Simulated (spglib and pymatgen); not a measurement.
An unreduced description of a crystal follows.

```yaml
crystal:
  lattice:
    - [12.79065, -1.94592, -0.95048]
    - [-5.38344, 2.63906, 10.68117]
    - [-6.27234, -0.38797, 4.91651]
  atoms:
    - { symbol: Cd, position: [0.99606, 0.21437, 0.18198] }
    - { symbol: Cd, position: [0.74606, 0.71437, 0.68198] }
    - { symbol: Sb, position: [0.62285, 0.71258, 0.18735] }
    - { symbol: Sb, position: [0.87106, 0.21616, 0.68019] }
    - { symbol: Sb, position: [0.11927, 0.71616, 0.17661] }
    - { symbol: Sb, position: [0.37106, 0.21258, 0.68377] }
    - { symbol: Sn, position: [0.24606, 0.71437, 0.68198] }
    - { symbol: Sn, position: [0.49606, 0.21437, 0.18198] }
```

Problem. Reduce this cell to its standard setting and name the space group.

Solution. Tetragonal, point group -42m, Pearson symbol tI16, chalcopyrite structure; the primitive cell holds 8 atoms. Sites, in one of the equivalent choices of origin:

Space group I-42d (No. 122); a = b = 6.5715 Å, c = 12.9727 Å, α = β = γ = 90.00°

```
atom  site  symmetry       x       y       z
----  ----  --------  ------  ------  ------
Cd      4a      -4..  0.0000  0.0000  0.0000
Sn      4b      -4..  0.0000  0.0000  0.5000
Sb      8d       .2.  0.2482  0.2500  0.1250
```

The structure is the DFT-relaxed one (GGA, GGA+U or r2SCAN) of Materials Project entry mp-10063. By spglib and pymatgen, symprec 0.01 Å.
